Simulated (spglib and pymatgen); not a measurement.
Space group I4/mcm (No. 140); a = 7.862 Å, b = 7.862 Å, c = 15.265 Å, α = 90.00°, β = 90.00°, γ = 90.00°

```json
[
 {"atom": "Ca", "site": "4c", "symmetry": "4/m..", "x": "0.0000", "y": "0.0000", "z": "0.0000"},
 {"atom": "Ca", "site": "16l", "symmetry": "..m", "x": "0.3288", "y": "0.1712", "z": "0.1467"},
 {"atom": "Zn", "site": "4a", "symmetry": "422", "x": "0.0000", "y": "0.0000", "z": "0.2500"},
 {"atom": "Zn", "site": "8h", "symmetry": "m.2m", "x": "0.1147", "y": "0.3853", "z": "0.0000"}
]
```

Q: How many optical modes are there at Γ, of which symmetry, and which show in IR and Raman spectra?

A: Point group 4/mmm, 16 atoms in the primitive cell, 48 modes. Γ = 3A1g + 3A2g + 2B1g + 3B2g + 5Eg + 2A1u + 5A2u + 3B1u + B2u + 8Eu. Acoustic: A2u + Eu. IR active: 4A2u + 7Eu. Raman active: 3A1g + 2B1g + 3B2g + 5Eg. Silent: 3A2g + 2A1u + 3B1u + B2u. (Labels as in phonopy's character tables, standard setting.)

The structure is the DFT-relaxed one (GGA, GGA+U or r2SCAN) of Materials Project entry mp-2786. Worked out with spglib and pymatgen to 0.01 Å.
